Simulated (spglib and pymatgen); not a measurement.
This cell was written in a non-standard basis with a shifted origin.

```cif
data_Cl18Nb6Tl4
_chemical_formula_sum 'Cl18 Nb6 Tl4'
_space_group_name_H-M_alt 'P 1'
_space_group_IT_number 1
_cell_length_a 10.37593
_cell_length_b 12.05439
_cell_length_c 19.22517
_cell_angle_alpha 25.409
_cell_angle_beta 102.504
_cell_angle_gamma 85.120
loop_
_space_group_symop_operation_xyz
  'x, y, z'
loop_
_atom_site_label
_atom_site_type_symbol
_atom_site_fract_x
_atom_site_fract_y
_atom_site_fract_z
_atom_site_occupancy
Cl1 Cl 0.53589 0.28027 0.93524 1
Cl2 Cl 0.53919 0.29667 0.23124 1
Cl3 Cl 0.91369 0.45667 0.45184 1
Cl4 Cl 0.76219 0.19467 0.68744 1
Cl5 Cl 0.17899 0.79627 0.08264 1
Cl6 Cl 0.14039 0.09427 0.43364 1
Cl7 Cl 0.37459 0.37687 0.49174 1
Cl8 Cl 0.15069 0.46327 0.74014 1
Cl9 Cl 0.95599 0.89827 0.62644 1
Cl10 Cl 0.56749 0.62967 0.57374 1
Cl11 Cl 0.16519 0.47987 0.04484 1
Cl12 Cl 0.34359 0.71607 0.82214 1
Cl13 Cl 0.55299 0.61307 0.26904 1
Cl14 Cl 0.80449 0.63627 0.86204 1
Cl15 Cl 0.74549 0.86107 0.35444 1
Cl16 Cl 0.57779 0.99867 0.88024 1
Cl17 Cl 0.18229 0.81267 0.37864 1
Cl18 Cl 0.97269 0.23187 0.95944 1
Nb1 Nb 0.45469 0.58727 0.47434 1
Nb2 Nb 0.26349 0.50567 0.83954 1
Nb3 Nb 0.43909 0.15447 0.19074 1
Nb4 Nb 0.27909 0.93847 0.12314 1
Nb5 Nb 0.60649 0.78207 0.28914 1
Nb6 Nb 0.11169 0.31087 0.02474 1
Tl1 Tl 0.91829 0.71147 0.16464 1
Tl2 Tl 0.79989 0.38147 0.14924 1
Tl3 Tl 0.48029 0.02067 0.51004 1
Tl4 Tl 0.23789 0.07227 0.80384 1
```

**Question.** Find the space group, the conventional cell and the occupied Wyckoff positions.

**Answer.** Monoclinic, point group 2/m, Pearson symbol mS56; the primitive cell holds 28 atoms. Sites, in one of the equivalent choices of origin:

Space group C2/m (No. 12); a = 10.376 Å, b = 16.654 Å, c = 9.604 Å, α = 90.00°, β = 115.68°, γ = 90.00°

```
atom  site  symmetry       x       y       z
----  ----  --------  ------  ------  ------
Nb      4i         m  0.3848  0.0000  0.1322
Nb      8j         1  0.1340  0.4122  0.1418
Tl      8j         1  0.1083  0.1598  0.3273
Cl      4g         2  0.0000  0.2916  0.0000
Cl      8j         1  0.3052  0.3006  0.3245
Cl      8j         1  0.2937  0.3952  0.0121
Cl      4i         m  0.2403  0.0000  0.2949
Cl      4i         m  0.1807  0.0000  0.6652
Cl      8j         1  0.0228  0.3954  0.3213
```

Structure: Materials Project mp-1210200, relaxed with DFT. (spglib and pymatgen; tolerance 0.01 Å.)
